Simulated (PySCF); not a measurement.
Computed with PBE-D3(BJ)/def2-TZVP // B3LYP-D3(BJ)/def2-TZVP run with PySCF 2.14.0. Gas-phase values, no solvent. One relaxed conformer stands for a flexible species; it need not be the lowest. 

Reference species (SMILES): `B1C[SiH2]1` (neutral, multiplicity 1).

- HOMO = -5.95 eV

Changed species: `C(=[SiH2])B`.

**Question.** Give the shifts of the HOMO.

**Answer.** the HOMO drops by 0.58 eV, to -6.53 eV.
